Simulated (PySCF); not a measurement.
Gas-phase reaction: 2 CH₂CF₂ + C₄H₁₀ (n-butane) → C₂H₅F + 3 CH₂CHF

Method: PySCF energies plus ideal-gas RRHO corrections (1 bar). S°(298 K) at PBE0/def2-TZVP differs from the NASA 1993 table for C₄H₁₀ (n-butane) (-9 J/mol/K); whether the harmonic model or the table's entry is off was not settled. † marks an energy on the PBE0/def2-TZVP geometry and frequencies. MP2 freezes the core. All species are closed-shell singlets. B3LYP is the form with VWN-RPA correlation. MP2 isn't extrapolated to the basis-set limit; its ΔH°(298 K) is 174.0 kJ in def2-SVP and 146.2 kJ in def2-TZVPP. The harmonic model lacks anharmonicity and excited electronic states, which grow with temperature; levels with a mode under 35 cm⁻¹ are left out. Internal rotation in C₄H₁₀ (n-butane), C₂H₅F is treated as a harmonic vibration of one conformer, which makes the entropy rough.

```json
[
 {"level": "B3LYP/def2-TZVP†", "ΔE electronic, kJ": "116", "ΔH°(298 K), kJ": "107", "ΔS°(298 K), J/K": "191", "ΔG°(2500 K), kJ": "-338"},
 {"level": "BLYP/def2-TZVP†", "ΔE electronic, kJ": "96", "ΔH°(298 K), kJ": "87", "ΔS°(298 K), J/K": "191", "ΔG°(2500 K), kJ": "-358"},
 {"level": "MP2/def2-SVP†", "ΔE electronic, kJ": "183", "ΔH°(298 K), kJ": "174", "ΔS°(298 K), J/K": "191", "ΔG°(2500 K), kJ": "-271"},
 {"level": "MP2/def2-TZVPP†", "ΔE electronic, kJ": "156", "ΔH°(298 K), kJ": "146", "ΔS°(298 K), J/K": "191", "ΔG°(2500 K), kJ": "-299"},
 {"level": "ωB97M-V/def2-TZVP†", "ΔE electronic, kJ": "149", "ΔH°(298 K), kJ": "140", "ΔS°(298 K), J/K": "191", "ΔG°(2500 K), kJ": "-305"},
 {"level": "ωB97X-V/def2-TZVP†", "ΔE electronic, kJ": "156", "ΔH°(298 K), kJ": "146", "ΔS°(298 K), J/K": "191", "ΔG°(2500 K), kJ": "-299"}
]
```
ΔH° is lowest at BLYP/def2-TZVP† and highest at MP2/def2-SVP†. No reference value is set beside these.
